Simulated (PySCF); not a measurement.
Gas-phase reaction: 2 Al(OH)3 ⇌ Al2H6 + 6 O

Computed with PySCF and rigid-rotor harmonic-oscillator thermochemistry at 1 bar. † marks an energy on the PBE0/def2-TZVP geometry and frequencies; other levels use their own. CCSD(T) freezes the core. 6-31G* has spherical d functions here. Open shells (unrestricted): O (multiplicity 3, electronic degeneracy 9); the rest are closed-shell singlets. Spin-orbit splitting is ignored; it lowers the true energy and changes the entropy of O. B3LYP is the form with VWN-RPA correlation. Al(OH)3, Al2H6: computed as isolated molecules; such fragments, hydroxides, amides, oligomers or adducts are transient or little studied in the gas. CCSD(T) isn't extrapolated to the basis-set limit; its ΔH°(298 K) is 3183.4 kJ in def2-SVP and 3436.0 kJ in def2-TZVPP. The harmonic model lacks anharmonicity and excited electronic states, which grow with temperature; levels with a mode under 35 cm⁻¹ are left out.

| level | ΔE electronic, kJ | ΔH°(298 K), kJ | ΔS°(298 K), J/K | ΔG°(1600 K), kJ |
|---|---|---|---|---|
| B3LYP/6-31G* | 3362 | 3279 | 636 | 2244 |
| CCSD(T)/def2-TZVPP† | 3523 | 3436 | 638 | 2398 |
| HF/6-31G* | 2118 | 2027 | 642 | 981 |
| PBE/def2-SVP | 3661 | 3579 | 631 | 2552 |
| PBE/def2-TZVP† | 3714 | 3627 | 638 | 2589 |
| PBE0/def2-SVP† | 3470 | 3383 | 638 | 2344 |
| r2SCAN/def2-TZVP† | 3608 | 3521 | 638 | 2482 |
| LDA/def2-TZVP† | 4294 | 4207 | 638 | 3169 |
| ωB97M-V/def2-TZVP† | 3608 | 3521 | 638 | 2483 |
| ωB97X-V/def2-TZVP† | 3572 | 3485 | 638 | 2446 |
ΔH° is lowest at HF/6-31G* and highest at LDA/def2-TZVP†. No reference value is set beside these.
